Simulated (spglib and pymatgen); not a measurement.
**Nb₃SBr₇ in P3m1**

Space group P3m1 (No. 156); a = b = 7.180 Å, c = 6.546 Å, α = β = 90.00°, γ = 120.00°

| atom | site | symmetry | x | y | z |
|---|---|---|---|---|---|
| Nb | 3d | .m. | 0.1988 | 0.3976 | 0.2232 |
| S | 1b | 3m. | 0.3333 | 0.6667 | 0.4873 |
| Br | 3d | .m. | 0.5016 | 0.0032 | 0.9629 |
| Br | 1a | 3m. | 0.0000 | 0.0000 | 0.0081 |
| Br | 3d | .m. | 0.3361 | 0.1681 | 0.4437 |

Describe the stacking of atomic layers parallel to (100) and the surface mesh of an ideal cut.

Surface mesh 6.546 Å × 7.180 Å, angle 90.0°, area 47.00 Å². The stacking repeats (up to a lateral shift) every 6.218 Å. Layers (atoms within 0.1 Å grouped), per mesh:

```json
[
 {"layer": "1", "height (Å)": "0.00", "atoms": "Br2", "gap to next (Å)": "1.04"},
 {"layer": "2", "height (Å)": "1.04", "atoms": "Br2", "gap to next (Å)": "1.25"},
 {"layer": "3", "height (Å)": "2.28", "atoms": "Nb2", "gap to next (Å)": "0.85"},
 {"layer": "4", "height (Å)": "3.13", "atoms": "S Br", "gap to next (Å)": "1.04"},
 {"layer": "5", "height (Å)": "4.16", "atoms": "Br2", "gap to next (Å)": "0.63"},
 {"layer": "6", "height (Å)": "4.79", "atoms": "Nb", "gap to next (Å)": "1.43"}
]
```

Structure: Materials Project mp-29057, relaxed with DFT. By spglib and pymatgen, symprec 0.01 Å.
